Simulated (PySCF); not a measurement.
Gas-phase reaction: 2 BHCl2 + 3 B = 4 BCl + BH2

Computed with PySCF and rigid-rotor harmonic-oscillator thermochemistry at 1 bar. † marks an energy on the PBE0/def2-TZVP geometry and frequencies; other levels use their own. MP2 and CCSD(T) freeze the core. 6-31G* has spherical d functions here. Open shells (unrestricted): B (multiplicity 2), BH2 (multiplicity 2); the rest are closed-shell singlets. Spin-orbit splitting is ignored; it lowers the true energy and changes the entropy of B. B3LYP is the form with VWN-RPA correlation. MP2 isn't extrapolated to the basis-set limit. CCSD(T) isn't extrapolated to the basis-set limit.

```json
[
 {"level": "B3LYP/6-31G*", "ΔH°(298 K), kJ": "?"},
 {"level": "B3LYP/def2-TZVP†", "ΔH°(298 K), kJ": "-158"},
 {"level": "CCSD(T)/def2-TZVPP†", "ΔH°(298 K), kJ": "-156"},
 {"level": "HF/6-31G*", "ΔH°(298 K), kJ": "-16"},
 {"level": "M06-2X/def2-TZVP†", "ΔH°(298 K), kJ": "-165"},
 {"level": "MP2/def2-SVP†", "ΔH°(298 K), kJ": "-129"},
 {"level": "PBE/def2-SVP", "ΔH°(298 K), kJ": "?"},
 {"level": "PBE/def2-TZVP†", "ΔH°(298 K), kJ": "?"},
 {"level": "PBE0/def2-QZVP†", "ΔH°(298 K), kJ": "?"},
 {"level": "PBE0/def2-SVP†", "ΔH°(298 K), kJ": "-131"},
 {"level": "ωB97X-V/def2-TZVP†", "ΔH°(298 K), kJ": "-131"}
]
```

Q: Some entries are withheld; supply them.

A: 
- B3LYP/6-31G*, ΔH°(298 K), kJ: -135
- PBE/def2-SVP, ΔH°(298 K), kJ: -169
- PBE/def2-TZVP†, ΔH°(298 K), kJ: -180
- PBE0/def2-QZVP†, ΔH°(298 K), kJ: -140
